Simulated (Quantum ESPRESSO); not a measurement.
Rb₂NaScF₆, space group Fm-3m (No. 225):

```yaml
crystal:
  lattice:
    - [0.00000, 4.37453, 4.37453]
    - [4.37453, 0.00000, 4.37453]
    - [4.37453, 4.37453, 0.00000]
  atoms:
    - { symbol: Rb, position: [0.75000, 0.75000, 0.75000] }
    - { symbol: Rb, position: [0.25000, 0.25000, 0.25000] }
    - { symbol: Na, position: [0.50000, 0.50000, 0.50000] }
    - { symbol: Sc, position: [0.00000, 0.00000, 0.00000] }
    - { symbol: F, position: [0.76677, 0.23323, 0.23323] }
    - { symbol: F, position: [0.23323, 0.76677, 0.76677] }
    - { symbol: F, position: [0.23323, 0.76677, 0.23323] }
    - { symbol: F, position: [0.76677, 0.23323, 0.76677] }
    - { symbol: F, position: [0.23323, 0.23323, 0.76677] }
    - { symbol: F, position: [0.76677, 0.76677, 0.23323] }
```
The geometry is a computed Materials Project entry, not a measured one. It is Rb2NaScF6 in Fm-3m; whether this form has been observed was not checked. Stability against distortions was not tested. The run has no spin polarisation.

```
site  Wyckoff letter  site symmetry
----  --------------  -------------
Rb                 c           -43m
Na                 b           m-3m
Sc                 a           m-3m
F                  e            4mm
```

Cores are frozen. Against all-electron runs on small test molecules, this scheme's |Vzz| missed by −6 to +4 % (−29 % in KF) on F.

Where does symmetry force the field gradient to vanish or to be axial, and what does the PAW reconstruction of the field gradient on a scalar-relativistic PBE ground state (a modified build of Quantum ESPRESSO, JTH datasets) give?


```json
[
 {"site": "Rb", "by symmetry": "vanishes (cubic site)", "Vzz (a.u.)": "0", "η_Q": "–"},
 {"site": "Na", "by symmetry": "vanishes (cubic site)", "Vzz (a.u.)": "0", "η_Q": "–"},
 {"site": "Sc", "by symmetry": "vanishes (cubic site)", "Vzz (a.u.)": "0", "η_Q": "–"},
 {"site": "F", "by symmetry": "axial, η = 0 (an axis of order 3 or more)", "Vzz (a.u.)": "0.266", "η_Q": "0.00"}
]
```
